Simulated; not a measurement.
# Core levels in a random alloy: Al20Rh7 (Rh on 26 % of the Al sites, one arrangement)

What do XPS lines of Al20Rh7 (Rh on 26 % of the Al sites, one arrangement) look like, site by site?

Main program and level: unnamed code; DFT, PBE, plane-wave PAW, default files, scalar-relativistic.

### 1. The structure

The cell holds 27 atoms: 20 Al and 7 Rh. Cell: a = 8.463 Å, b = 8.463 Å, c = 8.463 Å, α = 60.0°, β = 60.0°, γ = 60.0°. It derives from Al and Rh. How the cell was made: random alloy; site: Al; solute: Rh; fraction 0.2593; sites picked by the rule 'random', which a small cell need not show; lattice typed at the start.

### 2. Relaxation

Atoms near a foreign or missing neighbour move off the ideal sites, so they are relaxed first.

Contents of input.yaml:

```yaml
crystal:
  lattice:
    - [0.0, 5.9843316114, 5.9843316114]
    - [5.9843316114, 0.0, 5.9843316114]
    - [5.9843316114, 5.9843316114, 0.0]
  atoms:
    - { symbol: Al, position: [0.0, 0.0, 0.0] }
    - { symbol: Al, position: [0.0, 0.0, 0.3333333333] }
    - { symbol: Al, position: [0.0, 0.0, 0.6666666667] }
    - { symbol: Al, position: [0.0, 0.3333333333, 0.0] }
    - { symbol: Rh, position: [0.0, 0.3333333333, 0.3333333333] }
    - { symbol: Al, position: [0.0, 0.3333333333, 0.6666666667] }
    - { symbol: Al, position: [0.0, 0.6666666667, 0.0] }
    - { symbol: Rh, position: [0.0, 0.6666666667, 0.3333333333] }
    - { symbol: Al, position: [0.0, 0.6666666667, 0.6666666667] }
    - { symbol: Rh, position: [0.3333333333, 0.0, 0.0] }
    - { symbol: Rh, position: [0.3333333333, 0.0, 0.3333333333] }
    - { symbol: Al, position: [0.3333333333, 0.0, 0.6666666667] }
    - { symbol: Al, position: [0.3333333333, 0.3333333333, 0.0] }
    - { symbol: Al, position: [0.3333333333, 0.3333333333, 0.3333333333] }
    - { symbol: Rh, position: [0.3333333333, 0.3333333333, 0.6666666667] }
    - { symbol: Al, position: [0.3333333333, 0.6666666667, 0.0] }
    - { symbol: Rh, position: [0.3333333333, 0.6666666667, 0.3333333333] }
    - { symbol: Al, position: [0.3333333333, 0.6666666667, 0.6666666667] }
    - { symbol: Al, position: [0.6666666667, 0.0, 0.0] }
    - { symbol: Al, position: [0.6666666667, 0.0, 0.3333333333] }
    - { symbol: Al, position: [0.6666666667, 0.0, 0.6666666667] }
    - { symbol: Al, position: [0.6666666667, 0.3333333333, 0.0] }
    - { symbol: Al, position: [0.6666666667, 0.3333333333, 0.3333333333] }
    - { symbol: Al, position: [0.6666666667, 0.3333333333, 0.6666666667] }
    - { symbol: Al, position: [0.6666666667, 0.6666666667, 0.0] }
    - { symbol: Rh, position: [0.6666666667, 0.6666666667, 0.3333333333] }
    - { symbol: Al, position: [0.6666666667, 0.6666666667, 0.6666666667] }
kpoints:
  mp_grid: { grid: [4, 4, 4] }
scf:
  occupations: { method: fermi_dirac, width: 0.08 }
  n_extra_bands: 27
hamiltonian:
  xc: pbe
  pseudopotentials: { kind: paw }
output:
  forces: true
relax:
  f_tol: 0.04
  max_steps: 35
```

Run with:

```bash
dft run input.yaml --threads 4 --pin off --max-ram 14336MiB --backend cpu --events-out ev --progress --plain --runs-dir out
```

Numbers of over 12 decimals in the logs are rounded to 6 here.

The program printed:

```text
scf.n_extra_bands = 27 over 90 filled bands (N_el = 179.0): the run solves 117 bands
Engine: dft, aarch64-unknown-linux-gnu
Pseudopotentials: kind: paw
Pseudopotential: Al, paw, valence charge 3, recommended cutoff 420 eV (normal), Al.paw
Pseudopotential: Rh, paw, valence charge 17, recommended cutoff 420 eV (normal), Rh.paw
Functional definition: PBE
  parameter kappa = 0.804
  parameter beta = 0.066725
  exchange = pbe_x(kappa = kappa, mu = beta*pi^2/3)
  correlation = pbe_c(beta = beta)
Crystal: 27 atoms, lattice volume = 428.624 Å³
Basis set: ecut = 420 eV, 8363 PW (Γ), exchange–correlation on 120×120×120 points (8 copies of the dense FFT grid, shifted against one another)
Bands: 117, of which v1, the nominal top of the filled ones, is band 90 counted from 1 (89 counted from 0)
Symmetry: 1 space group operations
Space group: P1 (ITA 1), of the structure as read, at distance tolerance 7.5e-5 Å
k-points: 36 of 64 (time reversal used)
Non-local potential: Al, projectors of the file, l = 0: 2, l = 1: 2, l = 2: 1
Non-local potential: Rh, projectors of the file, l = 0: 3, l = 1: 2, l = 2: 2, l = 3: 1
PAW form: soft (Blöchl's): semilocal exchange-correlation on the pseudo side does not see the compensation charge
PAW one-centre angular grid: Al, 110 points (default); XC on 64 Gauss nodes
PAW one-centre angular grid: Rh, 590 points (default); XC on 64 Gauss nodes
Initial density: superposition of atomic densities (neutral atoms: chi_scale 0, normalization atom), corrected by the library's trained network
Initial wavefunctions: pseudopotential atomic-orbital guess
Functional: x = pbe(κ = 0.804, μ = 0.219515), c = pbe(β = 0.066725)
SCF iter   1: F=—  HF=-55580.084774 eV  |F-HF|=—  |Δ(HF+E_count)|=         —  Δρ=5.91e-3  dr2=2.97e-1  ethr=1.77e-3  ⟨swp⟩=6.2  Hψ=16875  notcnv=0  defer=110
preconditioner: auto → Kerker (q_TF=auto, 2.359 Å⁻¹)  [metal: Δε(μ)=0.025 eV  Ē_g=5.859 eV  σ=0.080 eV  W_gap=0.08  n_scr=112 (ndim 8)  ℏωp=19.9 eV  f_vac=0.000  D(μ)=11.14/eV (n_scr^D=64)]
SCF iter   2: F=—  HF=-55580.070622 eV  |F-HF|=—  |Δ(HF+E_count)|=   1.42e-2  Δρ=2.52e-3  dr2=6.47e-2  ethr=1.66e-4  ⟨swp⟩=1.0  Hψ=4860  notcnv=0  defer=162
SCF iter   3: F=—  HF=-55580.065484 eV  |F-HF|=—  |Δ(HF+E_count)|=   5.14e-3  Δρ=5.56e-4  dr2=4.45e-3  ethr=3.61e-5  ⟨swp⟩=1.0  Hψ=3903  notcnv=0  defer=162
SCF iter   4: F=—  HF=-55580.065776 eV  |F-HF|=—  |Δ(HF+E_count)|=   2.91e-4  Δρ=1.37e-4  dr2=2.28e-4  ethr=2.48e-6  ⟨swp⟩=2.4  Hψ=5937  notcnv=0  defer=162
iter 5 did not close the SCF: its close was put off for the readings that it lacked (scf_convergence_deferred on its scf_iter line)
SCF iter   5: F=-55580.065726 eV  HF=-55580.065733 eV  |F-HF|=7.43e-6  |Δ(HF+E_count)|=   4.27e-5  Δρ=4.28e-5  dr2=1.14e-5  ethr=1.27e-7  ⟨swp⟩=2.8  Hψ=5994  notcnv=0  defer=162
SCF iter   6: F=-55580.065731 eV  HF=-55580.065732 eV  |F-HF|=5.36e-7  |Δ(HF+E_count)|=   1.43e-6  Δρ=1.00e-5  dr2=7.69e-7  ethr=6.39e-9  ⟨swp⟩=1.3  Hψ=10713  notcnv=0
SCF 1 converged in 6 iterations: F = -55580.065731 eV  dr2 = 7.69e-7
  greatest PAW one-centre occupation: 1.000 electrons in one spin orbital (limit 2), on the Rh atom at site 14 (counted from 0), in its partial waves of l = 0
relax step   1: F+E_penalty+E_count = -55580.06573103 eV  Δ(F+E_penalty+E_count) = +0.000e0 eV  max|allowed force component| = 1.294e0 eV/Å  Δτ_max = 0.0000 Å  (6 SCF iters, dr2 threshold 4.00e-5 eV, accepted)
Initial density: handed on by an earlier stage of this run
Initial wavefunctions: those handed on with the density
iter 1 solved again at ethr=1.24e-3 eV; its pass at ethr=3.10e-3 eV (dr2=2.22e0 eV) is discarded
SCF iter   1: F=—  HF=-55582.572464 eV  |F-HF|=—  |Δ(HF+E_count)|=         —  Δρ=1.46e-2  dr2=2.22e0  ethr=1.24e-3  ⟨swp⟩=1.0  Hψ=16471  notcnv=0  defer=307
preconditioner: auto → Kerker (q_TF=auto, 2.359 Å⁻¹)  [metal: Δε(μ)=0.002 eV  Ē_g=6.126 eV  σ=0.080 eV  W_gap=0.00  n_scr=112 (ndim 8)  ℏωp=19.9 eV  f_vac=0.000  D(μ)=9.74/eV (n_scr^D=58)]
SCF iter   2: F=—  HF=-55582.351539 eV  |F-HF|=—  |Δ(HF+E_count)|=   2.21e-1  Δρ=8.29e-3  dr2=9.81e-1  ethr=1.24e-3  ⟨swp⟩=1.0  Hψ=3875  notcnv=0  defer=307
SCF iter   3: F=—  HF=-55582.183177 eV  |F-HF|=—  |Δ(HF+E_count)|=   1.68e-1  Δρ=1.44e-3  dr2=1.88e-2  ethr=5.48e-4  ⟨swp⟩=2.7  Hψ=6233  notcnv=0  defer=307
SCF iter   4: F=—  HF=-55582.180238 eV  |F-HF|=—  |Δ(HF+E_count)|=   2.94e-3  Δρ=4.58e-4  dr2=6.46e-4  ethr=1.05e-5  ⟨swp⟩=2.8  Hψ=6782  notcnv=0  defer=336
SCF iter   5: F=—  HF=-55582.180208 eV  |F-HF|=—  |Δ(HF+E_count)|=   3.00e-5  Δρ=1.37e-4  dr2=1.00e-4  ethr=3.61e-7  ⟨swp⟩=2.1  Hψ=6839  notcnv=0  defer=336
SCF iter   6: F=-55582.180192 eV  HF=-55582.180195 eV  |F-HF|=3.35e-6  |Δ(HF+E_count)|=   1.27e-5  Δρ=5.81e-5  dr2=7.51e-6  ethr=5.59e-8  ⟨swp⟩=2.0  Hψ=11967  notcnv=0
SCF 2 converged in 6 iterations: F = -55582.180192 eV  dr2 = 7.51e-6
  greatest PAW one-centre occupation: 1.000 electrons in one spin orbital (limit 2), on the Rh atom at site 25 (counted from 0), in its partial waves of l = 0
relax step   2: F+E_penalty+E_count = -55582.18019170 eV  Δ(F+E_penalty+E_count) = -2.114e0 eV  max|allowed force component| = 5.012e-1 eV/Å  Δτ_max = 0.1972 Å  (6 SCF iters, dr2 threshold 1.00e-4 eV, accepted)
iter 1 solved again at ethr=2.66e-4 eV; its pass at ethr=3.10e-3 eV (dr2=4.76e-1 eV) is discarded
SCF iter   1: F=—  HF=-55582.685123 eV  |F-HF|=—  |Δ(HF+E_count)|=         —  Δρ=1.12e-2  dr2=4.76e-1  ethr=2.66e-4  ⟨swp⟩=1.0  Hψ=15513  notcnv=0  defer=317
preconditioner: auto → Kerker (q_TF=auto, 2.359 Å⁻¹)  [metal: Δε(μ)=0.003 eV  Ē_g=6.153 eV  σ=0.080 eV  W_gap=0.01  n_scr=112 (ndim 8)  ℏωp=19.9 eV  f_vac=0.000  D(μ)=9.13/eV (n_scr^D=58)]
SCF iter   2: F=—  HF=-55582.625417 eV  |F-HF|=—  |Δ(HF+E_count)|=   5.97e-2  Δρ=6.11e-3  dr2=1.75e-1  ethr=2.66e-4  ⟨swp⟩=1.0  Hψ=3879  notcnv=0  defer=317
SCF iter   3: F=—  HF=-55582.595796 eV  |F-HF|=—  |Δ(HF+E_count)|=   2.96e-2  Δρ=1.02e-3  dr2=7.15e-3  ethr=9.79e-5  ⟨swp⟩=2.0  Hψ=5219  notcnv=0  defer=317
SCF iter   4: F=—  HF=-55582.595121 eV  |F-HF|=—  |Δ(HF+E_count)|=   6.75e-4  Δρ=3.72e-4  dr2=4.62e-4  ethr=3.99e-6  ⟨swp⟩=2.3  Hψ=6036  notcnv=0  defer=319
SCF iter   5: F=—  HF=-55582.595102 eV  |F-HF|=—  |Δ(HF+E_count)|=   1.83e-5  Δρ=1.23e-4  dr2=6.39e-5  ethr=2.58e-7  ⟨swp⟩=1.6  Hψ=5980  notcnv=0  defer=333
SCF iter   6: F=-55582.595092 eV  HF=-55582.595094 eV  |F-HF|=2.48e-6  |Δ(HF+E_count)|=   8.06e-6  Δρ=4.72e-5  dr2=5.15e-6  ethr=8.77e-9  ⟨swp⟩=3.9  Hψ=11440  notcnv=0
SCF 3 converged in 6 iterations: F = -55582.595092 eV  dr2 = 5.15e-6
  greatest PAW one-centre occupation: 1.000 electrons in one spin orbital (limit 2), on the Rh atom at site 9 (counted from 0), in its partial waves of l = 0
relax step   3: F+E_penalty+E_count = -55582.59509176 eV  Δ(F+E_penalty+E_count) = -4.149e-1 eV  max|allowed force component| = 4.007e-1 eV/Å  Δτ_max = 0.1985 Å  (6 SCF iters, dr2 threshold 1.57e-5 eV, accepted)
[...]
relax step   4: F+E_penalty+E_count = -55582.83901801 eV  Δ(F+E_penalty+E_count) = -2.439e-1 eV  max|allowed force component| = 1.319e-1 eV/Å  Δτ_max = 0.2000 Å  (6 SCF iters, dr2 threshold 2.41e-5 eV, accepted)
[...]
relax step   5: F+E_penalty+E_count = -55582.86802743 eV  Δ(F+E_penalty+E_count) = -2.901e-2 eV  max|allowed force component| = 8.291e-2 eV/Å  Δτ_max = 0.0797 Å  (6 SCF iters, dr2 threshold 1.89e-6 eV, accepted)
SCF iter   1: F=—  HF=-55582.881688 eV  |F-HF|=—  |Δ(HF+E_count)|=         —  Δρ=3.16e-3  dr2=2.50e-2  ethr=2.20e-4  ⟨swp⟩=4.0  Hψ=9449  notcnv=0  defer=339
preconditioner: auto → Kerker (q_TF=auto, 2.359 Å⁻¹)  [metal: Δε(μ)=0.008 eV  Ē_g=6.174 eV  σ=0.080 eV  W_gap=0.03  n_scr=112 (ndim 8)  ℏωp=19.9 eV  f_vac=0.000  D(μ)=8.97/eV (n_scr^D=58)]
SCF iter   2: F=—  HF=-55582.877802 eV  |F-HF|=—  |Δ(HF+E_count)|=   3.89e-3  Δρ=1.76e-3  dr2=8.71e-3  ethr=1.40e-5  ⟨swp⟩=1.0  Hψ=4860  notcnv=0  defer=339
SCF iter   3: F=—  HF=-55582.876023 eV  |F-HF|=—  |Δ(HF+E_count)|=   1.78e-3  Δρ=3.18e-4  dr2=4.08e-4  ethr=4.87e-6  ⟨swp⟩=2.4  Hψ=5714  notcnv=0  defer=339
SCF iter   4: F=—  HF=-55582.875947 eV  |F-HF|=—  |Δ(HF+E_count)|=   7.58e-5  Δρ=7.89e-5  dr2=3.56e-5  ethr=2.28e-7  ⟨swp⟩=2.7  Hψ=7411  notcnv=0  defer=339
SCF iter   5: F=—  HF=-55582.876476 eV  |F-HF|=—  |Δ(HF+E_count)|=   5.29e-4  Δρ=3.73e-5  dr2=6.19e-6  ethr=1.99e-8  ⟨swp⟩=2.8  Hψ=7058  notcnv=0  defer=339
SCF iter   6: F=—  HF=-55582.876475 eV  |F-HF|=—  |Δ(HF+E_count)|=   1.56e-6  Δρ=1.45e-5  dr2=4.95e-7  ethr=3.46e-9  ⟨swp⟩=2.0  Hψ=6748  notcnv=0  defer=339
SCF iter   7: F=-55582.876475 eV  HF=-55582.876475 eV  |F-HF|=1.37e-8  |Δ(HF+E_count)|=   9.83e-8  Δρ=2.78e-6  dr2=2.33e-8  ethr=5.59e-11  ⟨swp⟩=3.3  Hψ=10954  notcnv=0
SCF 6 converged in 7 iterations: F = -55582.876475 eV  dr2 = 2.33e-8
relax step   6: F+E_penalty+E_count = -55582.87647474 eV  Δ(F+E_penalty+E_count) = -8.447e-3 eV  max|allowed force component| = 2.927e-2 eV/Å  Δτ_max = 0.0627 Å  (7 SCF iters, accepted)
SCF converged after 7 iterations
Free energy (F): -55582.876475 eV
Harris-Foulkes:  -55582.876475 eV  (|F-HF|=1.37e-8)
Internal energy: -55582.686461 eV  (E = F + TS)
E sigma→0 (E₀):  -55582.781468 eV
Entropy (-TS):   -0.190014 eV (-7.038 meV/atom)
Fermi energy:    10.904359 eV
--- Per-component energies (eV) ---
  E_band       = -1529.810387
  E_kinetic    = 4482.541573
  E_local      = -23657.354707  (includes V_loc(G=0)·N_el)
  E_nonlocal   = 2688.414010
  E_hartree    = 9735.053890
  E_xc         = -2351.641022
  E_vxc        = -2534.034171  (∫ρ·V_xc dr)
  E_paw        = -34460.036146  (= ΣΔE_a)
  E_vpaw       = -1979.485925  (= ΣTr[D̂ρ^β])
  E_aug_tail   = 0.006151  (compensation charges beyond the density's cutoff)
  E_ewald      = -12019.670209
  E_smearing   = -0.190014  (= −TS)
  E_closure    = -0.000000  (closes the sum)
  Σ components = -55582.876475   (vs F -55582.876475, Δ=0.00e0)
--- Forces (eV/Å), atoms counted from 1 ---
  atom   1  Al    -0.01332104    -0.00395282     0.01165913
  atom   2  Al    -0.01031438     0.01119865     0.00647859
  atom   3  Al    -0.00605441    -0.00991596    -0.00364792
  atom   4  Al    -0.00240077    -0.00975380    -0.00405084
  atom   5  Rh    -0.01875487     0.00578215     0.00755060
  atom   6  Al    -0.00265915     0.00637148     0.00496503
  atom   7  Al     0.02878737    -0.00861787    -0.01595616
  atom   8  Rh    -0.01002647    -0.01919468     0.00439363
  atom   9  Al     0.01270191     0.00778713     0.00160866
  atom  10  Rh     0.02479159    -0.00560914    -0.02538226
  atom  11  Rh    -0.00505333    -0.00340701    -0.02736356
  atom  12  Al     0.00343130    -0.00752416     0.01661321
  atom  13  Al     0.00547987    -0.00331372     0.00436027
  atom  14  Al    -0.00749431     0.00592662     0.00123217
  atom  15  Rh     0.00939665     0.01801795     0.00885002
  atom  16  Al    -0.00684810     0.01012623    -0.01017715
  atom  17  Rh     0.01366237    -0.00962431    -0.01154775
  atom  18  Al    -0.01059134     0.00431387     0.00164741
  atom  19  Al     0.00232661     0.00799892    -0.00109838
  atom  20  Al     0.00488359    -0.01659787     0.00865959
  atom  21  Al     0.00864334     0.00818435     0.00266598
  atom  22  Al    -0.00882408    -0.00791153    -0.00818588
  atom  23  Al     0.01207598     0.00444813    -0.00745270
  atom  24  Al    -0.00074059     0.00538041    -0.00120841
  atom  25  Al    -0.01946577     0.01388989     0.02926669
  atom  26  Rh    -0.01988622    -0.00637295     0.01255079
  atom  27  Al     0.01628841     0.00240139    -0.00643551
  max |Σ_I F_I| component: 3.42e-5 eV/Å
--- Relaxed structure (6 steps of the walk, 6 accepted, 0 SCFs on fresh bases) ---
  F+E_penalty+E_count = -55582.87647474 eV   max|allowed force component| = 2.927e-2 eV/Å
  atoms:
    - { symbol: Al, position: [0.00676016, -0.012380, 0.00899251] }
    - { symbol: Al, position: [0.083965, -0.033948, 0.319590] }
    - { symbol: Al, position: [-0.00322358, 0.00171552, 0.673281] }
    - { symbol: Al, position: [0.014669, 0.315852, -0.00187783] }
    - { symbol: Rh, position: [-0.026106, 0.300606, 0.355149] }
    - { symbol: Al, position: [-0.00700778, 0.353409, 0.640611] }
    - { symbol: Al, position: [-0.00705539, 0.629442, 0.077015] }
    - { symbol: Rh, position: [-0.017827, 0.697650, 0.353524] }
    - { symbol: Al, position: [0.00128418, 0.660752, 0.668795] }
    - { symbol: Rh, position: [0.337756, -0.00920791, -0.017188] }
    - { symbol: Rh, position: [0.351035, 0.029971, 0.341984] }
    - { symbol: Al, position: [0.324882, 0.029690, 0.664982] }
    - { symbol: Al, position: [0.328283, 0.309290, 0.00694573] }
    - { symbol: Al, position: [0.304038, 0.358492, 0.328262] }
    - { symbol: Rh, position: [0.313317, 0.356230, 0.682194] }
    - { symbol: Al, position: [0.339516, 0.671522, -0.011609] }
    - { symbol: Rh, position: [0.367970, 0.631458, 0.296208] }
    - { symbol: Al, position: [0.339642, 0.687261, 0.595144] }
    - { symbol: Al, position: [0.643200, -0.017689, 0.032882] }
    - { symbol: Al, position: [0.673876, -0.00324559, 0.335890] }
    - { symbol: Al, position: [0.641610, 0.016455, 0.681612] }
    - { symbol: Al, position: [0.679029, 0.328881, -0.015349] }
    - { symbol: Al, position: [0.659506, 0.336881, 0.339392] }
    - { symbol: Al, position: [0.653554, 0.349980, 0.653914] }
    - { symbol: Al, position: [0.664302, 0.668495, 0.007211] }
    - { symbol: Rh, position: [0.667239, 0.667513, 0.336176] }
    - { symbol: Al, position: [0.665788, 0.674925, 0.646270] }
```

Elapsed: 4 min, on 4 threads of Arm Neoverse V1, shared host; peak memory 2.1 GiB; 16 min of CPU time.

The steps of the relaxation:

```csv
step,energy less that of the first step (eV),largest force component (eV/Å)
1,0.0000,1.2935
2,-2.1145,0.5012
3,-2.5294,0.4007
4,-2.7733,0.1319
5,-2.8023,0.0829
6,-2.8107,0.0293
```

The atoms that moved most (Å):

```csv
atom,dx,dy,dz,length
Al2,-0.285,0.420,0.299,0.590
Al7,0.238,0.419,-0.265,0.550
Al18,-0.305,-0.390,0.161,0.521
Rh17,-0.433,-0.015,-0.003,0.433
Rh11,0.231,0.158,0.285,0.400
Rh5,-0.065,-0.026,-0.352,0.359
Rh8,0.306,0.014,0.079,0.317
Al19,0.091,0.056,-0.246,0.269
```

Numbers from this step:

```yaml
free_energy: -55582.8765 eV
energy_at_zero_smearing: -55582.7815 eV
smearing_term_ts: 0.1900 eV
fermi_energy: 10.90 eV
symmetry_operations: 1
```

The relaxation ends 104 meV an atom lower, with a largest force component of 0.029 eV/Å.

[end of part 1 of 3]

[Logs are printed without paths, hosts, clocks, repeated set-up lines and the standing remarks that a program may print on its own settings, such as how far it seeks lower states.]

[Hosts, paths, dates, database ids (printed as entryN), source tags and the programs' standing remarks are cut or masked in the printed files.]

[Maps of the electrostatic potential energy from the program leave out the sawtooth potential of an applied field or a dipole correction, so their vacuum need not be flat; work functions include it.]
